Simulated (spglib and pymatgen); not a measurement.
```cif
data_In2Na10O8
_chemical_formula_sum 'Na10 In2 O8'
_space_group_name_H-M_alt 'Pmmn :1'
_space_group_IT_number 59
_space_group_name_Hall 'P 2 2ab -1ab'
_cell_length_a 7.35578
_cell_length_b 7.55698
_cell_length_c 5.44418
_cell_angle_alpha 90.000
_cell_angle_beta 90.000
_cell_angle_gamma 90.000
loop_
_space_group_symop_operation_xyz
  'x, y, z'
  '-x, -y, z'
  'x+1/2, -y+1/2, -z'
  '-x+1/2, y+1/2, -z'
  '-x+1/2, -y+1/2, -z'
  'x+1/2, y+1/2, -z'
  '-x, y, z'
  'x, -y, z'
loop_
_atom_site_label
_atom_site_type_symbol
_atom_site_symmetry_multiplicity
_atom_site_Wyckoff_symbol
_atom_site_fract_x
_atom_site_fract_y
_atom_site_fract_z
_atom_site_occupancy
Na1 Na 8 g 0.25958 0.30533 0.25561 1
Na2 Na 2 b 0.50000 0.00000 0.19644 1
In1 In 2 a 0.00000 0.00000 0.22098 1
O1 O 4 e 0.00000 0.23428 0.01684 1
O2 O 4 f 0.23895 0.00000 0.42238 1
```

Q: With the formal charges Na +1, In +3, O -2, give the electrostatic site potentials and the Ewald energy per formula unit.

A: Ewald energy -157.71 eV per Na5InO4 (-15216 kJ/mol). Potentials: Na (8g) -11.13 V, Na (2b) -13.17 V, In (2a) -29.17 V, O (4e) 21.34 V, O (4f) 21.22 V (zero of potential: the cell average). This is the point-charge term alone, without repulsion, polarisation or covalency.

Structure: Materials Project mp-8840, relaxed with DFT. Worked out with spglib and pymatgen to 0.01 Å.
